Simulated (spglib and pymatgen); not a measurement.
Simulated powder pattern, Co Kα, λ = 1.79026 Å (kinematic, ideal powder, no thermal factors, no anomalous dispersion; the 14 strongest lines at most, above 1 %, up to 2θ = 90°):

```csv
2θ (°),I/Imax (%)
18.31,12
33.54,32
34.83,62
37.10,45
38.48,100
50.87,39
58.86,12
59.97,57
67.79,31
71.26,6.5
72.66,37
73.54,17
82.45,9.3
88.65,7.8
```

Task: Which structure gives this pattern?
A) YCrO4, I4₁/amd, origin choice 1 (No. 141), a = b = 7.1124 Å, c = 6.2506 Å, α = β = γ = 90.00°
B) Y(MnSi)2, I4/mmm (No. 139), a = b = 3.8803 Å, c = 10.5005 Å, α = β = γ = 90.00°
C) YVO4, I4₁/amd, origin choice 1 (No. 141), a = b = 7.1347 Å, c = 6.2967 Å, α = β = γ = 90.00°
D) YMnO3, P6₃/mmc (No. 194), a = b = 3.5821 Å, c = 11.2536 Å, α = β = 90.00°, γ = 120.00°

Result: D, YMnO3, P6₃/mmc (No. 194), a = b = 3.5821 Å, c = 11.2536 Å, α = β = 90.00°, γ = 120.00°

Other candidates: YVO4, DFT-relaxed, Materials Project mp-19133; YCrO4, DFT-relaxed, Materials Project mp-18825; Y(MnSi)2, DFT-relaxed, Materials Project mp-3854.

Structure: Materials Project mp-19227, relaxed with DFT. By spglib and pymatgen, symprec 0.01 Å.
